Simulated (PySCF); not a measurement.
Gas-phase reaction: 2 (CH3)3SiH → 2 vinylsilane + C2H2 (acetylene) + 3 H2

Computed with PySCF and rigid-rotor harmonic-oscillator thermochemistry at 1 bar. † marks an energy on the PBE0/def2-TZVP geometry and frequencies. CCSD(T) freezes the core. All species are closed-shell singlets. B3LYP is the form with VWN-RPA correlation. CCSD(T) isn't extrapolated to the basis-set limit. The harmonic model lacks anharmonicity and excited electronic states, which grow with temperature; levels with a mode under 35 cm⁻¹ are left out. Internal rotation in (CH3)3SiH, vinylsilane is treated as a harmonic vibration of one conformer, which makes the entropy rough.

ΔH° and ΔS° at 298 K: B3LYP/def2-TZVP† 674 kJ, 501 J/K; BLYP/def2-TZVP† 610 kJ, 501 J/K; CCSD(T)/def2-SVP† 693 kJ, 501 J/K.

Problem. With the heat capacities included, give log10 K (1 bar) at 500, 1000, 1200, 2000, 2500 K from B3LYP/def2-TZVP†, BLYP/def2-TZVP†, CCSD(T)/def2-SVP†.

Solution. 
```json
[
 {"T (K)": "500", "B3LYP/def2-TZVP†": "-44.0", "BLYP/def2-TZVP†": "-37.2", "CCSD(T)/def2-SVP†": "-45.9"},
 {"T (K)": "1000", "B3LYP/def2-TZVP†": "-8.3", "BLYP/def2-TZVP†": "-4.9", "CCSD(T)/def2-SVP†": "-9.2"},
 {"T (K)": "1200", "B3LYP/def2-TZVP†": "-2.3", "BLYP/def2-TZVP†": "0.5", "CCSD(T)/def2-SVP†": "-3.1"},
 {"T (K)": "2000", "B3LYP/def2-TZVP†": "9.3", "BLYP/def2-TZVP†": "11.0", "CCSD(T)/def2-SVP†": "8.9"},
 {"T (K)": "2500", "B3LYP/def2-TZVP†": "12.7", "BLYP/def2-TZVP†": "14.1", "CCSD(T)/def2-SVP†": "12.3"}
]
```
